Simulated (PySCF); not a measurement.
Gas-phase reaction: 3 HCHO (formaldehyde) + CO ⇌ 2 CO₂ + C₂H₆

Computed with PySCF (xtb for GFN2) and rigid-rotor harmonic-oscillator thermochemistry at 1 bar. The comparison is the NASA 1993 polynomial table, which mixes measured and estimated data. † marks an energy on the PBE0/def2-TZVP geometry and frequencies; other levels use their own. 6-31G* has spherical d functions here. All species are closed-shell singlets. The harmonic model lacks anharmonicity and excited electronic states, which grow with temperature; levels with a mode under 35 cm⁻¹ are left out. Internal rotation in C₂H₆ is treated as a harmonic vibration of one conformer, which makes the entropy rough.

log10 K (1 bar standard state):

```
T (K)  table  GFN2-xTB  HF/6-31G*  HF/def2-TZVP†
-----  -----  --------  ---------  -------------
500     35.1      69.6       31.3           29.9
1000    12.5      29.7       10.5            9.8
1200     8.8      23.0        7.0            6.5
1400     6.1      18.3        4.6            4.2
2500    -0.8       6.0       -1.6           -1.8
```
Ten kJ in ΔG° is worth 1.04 decades in K at 500 K and 0.21 at 2500 K.
